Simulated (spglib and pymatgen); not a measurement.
Space group I4/mmm (No. 139); a = b = 4.145 Å, c = 15.466 Å, α = β = γ = 90.00°

| atom | site | symmetry | x | y | z |
|---|---|---|---|---|---|
| Tl | 4e | 4mm | 0.0000 | 0.0000 | 0.1253 |
| Pd | 4c | mmm. | 0.0000 | 0.5000 | 0.0000 |
| Pd | 4d | -4m2 | 0.0000 | 0.5000 | 0.2500 |
| Pd | 4e | 4mm | 0.0000 | 0.0000 | 0.3743 |

All Pd atoms are moved by 0.15 Å along [001], the rest is kept.

**Question.** Which space group has the crystal after this change?

**Answer.** Tetragonal, point group 4mm (order 8, from 16), Pearson symbol tI16. Geometry alone; nothing is said of energy. Sites in one of the equivalent settings:

Space group I4mm (No. 107); a = 4.145 Å, b = 4.145 Å, c = 15.466 Å, α = 90.00°, β = 90.00°, γ = 90.00°

```
atom  site  symmetry       x       y       z
----  ----  --------  ------  ------  ------
Tl      2a       4mm  0.0000  0.0000  0.8747
Tl      2a       4mm  0.0000  0.0000  0.1253
Pd      4b      2mm.  0.0000  0.5000  0.0097
Pd      4b      2mm.  0.0000  0.5000  0.2597
Pd      2a       4mm  0.0000  0.0000  0.6354
Pd      2a       4mm  0.0000  0.0000  0.3840
```

Coordinates from mp-1079938 of the Materials Project (computed, not measured). Worked out with spglib and pymatgen to 0.01 Å.
